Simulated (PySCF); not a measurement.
Delta-SCF ions had no search for a lower state. Excitations are Tamm–Dancoff values on a coarser integration grid. The basis has no diffuse functions, so Rydberg states are missing or too high.

Cartesian coordinates (Å):
```xyz
21

C     -0.9062     2.1815    -1.4258
O     -0.1774     1.7151    -0.3150
Ge     0.0004    -0.0004     0.0001
O      1.2351    -0.1560     1.2351
C      2.4283     0.5889     1.1723
O      0.3727    -0.7550    -1.5380
C      0.3338    -2.1539    -1.6933
O     -1.4291    -0.8055     0.6184
C     -1.8560    -0.6163     1.9467
H     -0.6213     1.6627    -2.3568
H     -1.9946     2.0605    -1.2809
H     -0.6953     3.2550    -1.5465
H      2.2409     1.6567     0.9680
H      3.1115     0.2021     0.3952
H      2.9356     0.5041     2.1455
H     -0.5907    -2.5920    -1.2805
H      0.3759    -2.3795    -2.7698
H      1.1964    -2.6436    -1.2070
H     -1.0294    -0.7291     2.6686
H     -2.6207    -1.3755     2.1712
H     -2.3098     0.3802     2.0926
```
Charge 0, multiplicity 1.

**Question.** Give the HOMO–LUMO gap, dipole moment, vertical ionisation energy (Delta-SCF), S1 oscillator strength and S1 excitation (TDA) at the level PBE0-D3(BJ)/def2-TZVP // PBE0-D3(BJ)/def2-SVP in PySCF.

**Answer.** 
- HOMO–LUMO gap: 8.32 eV
- dipole moment: 0.00 D
- vertical ionisation energy (Delta-SCF): 9.73 eV
- S1 oscillator strength: 0.015
- S1 excitation (TDA): 6.89 eV
